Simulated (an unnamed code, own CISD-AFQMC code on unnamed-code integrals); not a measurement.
C2H2S, SMILES `C#CS` (charge 0, multiplicity 1).

Cartesian coordinates (Å):
SMILES: C#CS
```xyz
5

C      1.2407     0.1044    -0.1834
C      0.0833    -0.1928    -0.3270
S     -1.4889    -0.7399    -0.5486
H      2.2605     0.3798    -0.0544
H     -2.0956     0.4486    -0.3741
```
Charge 0, multiplicity 1.

Frozen-core correlation energies in cc-pVDZ at a geometry from PBE0-D3(BJ)/def2-TZVP, on an HF energy of -474.35632 Ha (<S^2> = 0.00). Wave-function levels are from the unnamed code, the walk from an own CISD-AFQMC code on the unnamed code integrals (time step 0.005/Ha, trial state from CCSD amplitudes, largest double 0.07).

| level | correlation energy (mHa) |
|---|---|
| MP2 | -384.7 |
| CCSD | -411.2 |
| CCSD(T) | -427.5 |
| CCSDT(Q) | -429.6 |

Q: What correlation energy does phaseless AFQMC give, and where does it lie among these levels?

A: -428.2 ± 0.4 mHa (one standard error). AFQMC minus each level: MP2 -43.5 mHa, CCSD -17.0 mHa, CCSD(T) -0.7 mHa, CCSDT(Q) +1.4 mHa.
